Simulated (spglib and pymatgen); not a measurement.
```yaml
crystal:
  lattice:
    - [5.15299, 0.00000, 0.00000]
    - [0.00000, 3.56459, 0.00000]
    - [-2.43556, 0.00000, 6.94285]
  atoms:
    - { symbol: Hf, position: [0.77240, 0.25000, 0.56352] }
    - { symbol: Hf, position: [0.22760, 0.75000, 0.43648] }
    - { symbol: Hf, position: [0.29612, 0.25000, 0.08172] }
    - { symbol: Hf, position: [0.70388, 0.75000, 0.91828] }
    - { symbol: Co, position: [0.35977, 0.25000, 0.71069] }
    - { symbol: Co, position: [0.64023, 0.75000, 0.28931] }
    - { symbol: P, position: [0.86171, 0.25000, 0.21106] }
    - { symbol: P, position: [0.13829, 0.75000, 0.78894] }
```

Question: Convert this structure to an XYZ file.

Answer: 
```xyz
8
Lattice="5.1530 0.0000 0.0000 0.0000 3.5646 0.0000 -2.4356 0.0000 6.9429" Properties=species:S:1:pos:R:3 pbc="T T T"
Hf     2.6077     0.8911     3.9124
Hf     0.1097     2.6734     3.0304
Hf     1.3269     0.8911     0.5674
Hf     1.3906     2.6734     6.3755
Co     0.1230     0.8911     4.9342
Co     2.5945     2.6734     2.0086
P      3.9263     0.8911     1.4654
P     -1.2089     2.6734     5.4775
```

Coordinates from mp-29154 of the Materials Project (computed, not measured). Worked out with spglib and pymatgen to 0.01 Å.
